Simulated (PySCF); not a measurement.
PySCF input for Ge₂H₅, SMILES [GeH2][GeH3] (connectivity only; charge and spin as stated), charge +1, multiplicity 1, HF/pcSseg-1. The structure is a stationary point at B3LYP-D3(BJ)/def2-TZVP. The multiplicity is an assumed one; other spin states were not compared. The isomer is the one that the SMILES or the coordinates give; other isomers of the formula were not compared.

```python
import numpy as np
from pyscf import gto, scf, dft
from pyscf.prop.nmr import rhf as nmr

mol = gto.M(
    atom='''
    Ge    1.24961189   -0.00382258    0.00000000
    Ge   -1.23521053   -0.00064241   -0.00000000
    H     2.12286566    0.02351746   -1.26619734
    H     2.12286568    0.02351746    1.26619733
    H    -1.48857929    1.50997590    0.00000000
    H    -1.60899774   -0.70706547   -1.29806496
    H    -1.60899773   -0.70706546    1.29806497
    ''',
    basis='pcSseg-1',
    charge=1,
    spin=0,
    max_memory=1600,
    verbose=3,
)
mf = scf.RHF(mol)
mf.conv_tol = 1e-10
mf.max_cycle = 100
mf.kernel()
n = nmr.NMR(mf)
n.verbose = 2
n.max_cycle_cphf = 60
sigma = n.kernel()
print('atom   isotropic/ppm   span/ppm')
for i, s in enumerate(sigma):
    w = np.linalg.eigvalsh((s + s.T) / 2)
    print(f'{mol.atom_symbol(i):2s}{i + 1:3d} {w.mean():14.3f} {w[2] - w[0]:11.3f}')
```

Program output:

```
converged SCF energy = -4152.85966033487
atom   isotropic/ppm   span/ppm
Ge  1        509.509    2360.126
Ge  2       1732.752      50.376
H   3         22.092      11.169
H   4         22.092      11.169
H   5         27.039      17.079
H   6         26.723      18.171
H   7         26.723      18.171
```

Self-consistency was reached.

Cost: about 16 core-seconds (a rough figure).
